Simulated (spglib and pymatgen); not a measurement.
## YMgPd structure problem

```
YMgPd
1.0
    7.41203     0.00000     0.00000
   -3.70601     6.41901     0.00000
    0.00000     0.00000     4.09334
Y Mg Pd
3 3 3
Cartesian
  1.52617   2.64341   2.04667
 -2.17984   3.77560   2.04667
  4.35968   0.00000   2.04667
  2.80575   4.85970   0.00000
 -0.90027   1.55930   0.00000
  1.80053   0.00000   0.00000
  3.70601   2.13967   0.00000
  0.00000   4.27934   0.00000
  0.00000   0.00000   2.04667
```

Q: Compute the reciprocal basis b1, b2, b3 (a_i·b_j = 2π δ_ij).

A: rows in 1/Å:
```
0.8477  0.4894  0.0000
0.0000  0.9788  0.0000
0.0000  0.0000  1.5350
```

Zone volume 1.274 Å⁻³.

Q: Reduce the Γ-centred 12×12×12 Monkhorst–Pack mesh by symmetry and time reversal: how many points are left?

A: 133 of 1728.

Q: Give a standard band path and its points in this reciprocal basis.

A: One answer among several that fit: the path of Hinuma et al. (seekpath, lattice type hP2): Γ–M, M–K, K–Γ, Γ–A, A–L, L–H, H–A, L–M, H–K.

```tsv
point	k1	k2	k3
Γ	0.0000	0.0000	0.0000
M	0.5000	0.0000	0.0000
K	0.3333	0.3333	0.0000
A	0.0000	0.0000	0.5000
L	0.5000	0.0000	0.5000
H	0.3333	0.3333	0.5000
```

The structure is the DFT-relaxed one (GGA, GGA+U or r2SCAN) of Materials Project entry mp-12696. By spglib and pymatgen, symprec 0.01 Å.
